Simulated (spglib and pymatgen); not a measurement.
## TlBi₂Cl₇ in P-1

Space group P-1 (No. 2); a = 7.0282 Å, b = 8.7425 Å, c = 10.7926 Å, α = 75.65°, β = 72.41°, γ = 72.99°

```csv
atom,site,symmetry,x,y,z
Tl,2i,1,0.0584,0.6676,0.1280
Bi,2i,1,0.3148,0.1290,0.1626
Bi,2i,1,0.5712,0.2451,0.4728
Cl,2i,1,0.7387,0.0183,0.0115
Cl,2i,1,0.9198,0.2454,0.2033
Cl,2i,1,0.1858,0.8490,0.3622
Cl,2i,1,0.3510,0.0497,0.6457
Cl,2i,1,0.2904,0.3478,0.3188
Cl,2i,1,0.3019,0.4513,0.6180
Cl,2i,1,0.6594,0.6280,0.0276
```

Do the factor-group analysis of the Γ-point phonons.

Point group -1, 20 atoms in the primitive cell, 60 modes. Γ = 30Ag + 30Au. Acoustic: 3Au. IR active: 27Au. Raman active: 30Ag. Silent: none. (Labels as in phonopy's character tables, standard setting.)

Structure: Materials Project mp-1189438, relaxed with DFT. Analysis: spglib and pymatgen, 0.01 Å.
